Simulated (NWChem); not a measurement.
# CH3ClO3Si; SMILES O1CO[Si]1(O)Cl

```xyz
9

O      1.9025    -0.4105     0.0000
Si     0.3007    -0.0229     0.0000
Cl    -0.6627    -1.8260     0.0000
O     -0.2659     1.1221    -1.1184
C     -0.7219     1.9048     0.0000
O     -0.2659     1.1221     1.1184
H      2.5057     0.3549     0.0000
H     -0.2508     2.9145     0.0000
H     -1.8322     1.9946     0.0000
```
Atoms are numbered in this order, from 1.

Computed with NWChem. Pople sets run with spherical d functions. Medium grid unless said otherwise, to which SCAN and Minnesota functionals are sensitive. Geometry: optimised at PBE-D3(BJ)/def2-SVP. Level r2SCAN/6-31G*: energy and gradient; each run changes one setting, and changes count from the defaults (medium grid, exact Coulomb integrals, symmetry on).

```json
[
 {"setting": "defaults", "size of the energy change (μHa)": "< 10", "largest change of a gradient component (μHa/bohr)": "< 30", "time, defaults = 1 (rough)": "about 1"},
 {"setting": "symmetry off", "size of the energy change (μHa)": "< 10", "largest change of a gradient component (μHa/bohr)": "other frame", "time, defaults = 1 (rough)": "about 1"},
 {"setting": "coarse grid", "size of the energy change (μHa)": "400", "largest change of a gradient component (μHa/bohr)": "200", "time, defaults = 1 (rough)": "about 1"},
 {"setting": "Becke weights", "size of the energy change (μHa)": "< 10", "largest change of a gradient component (μHa/bohr)": "80", "time, defaults = 1 (rough)": "about 1"},
 {"setting": "Coulomb fitting, Ahlrichs set", "size of the energy change (μHa)": "1000", "largest change of a gradient component (μHa/bohr)": "100", "time, defaults = 1 (rough)": "0.4"},
 {"setting": "tight SCF thresholds and tolerances", "size of the energy change (μHa)": "< 10", "largest change of a gradient component (μHa/bohr)": "< 30", "time, defaults = 1 (rough)": "about 1"},
 {"setting": "extra-fine grid", "size of the energy change (μHa)": "200", "largest change of a gradient component (μHa/bohr)": "100", "time, defaults = 1 (rough)": "about 1"}
]
```
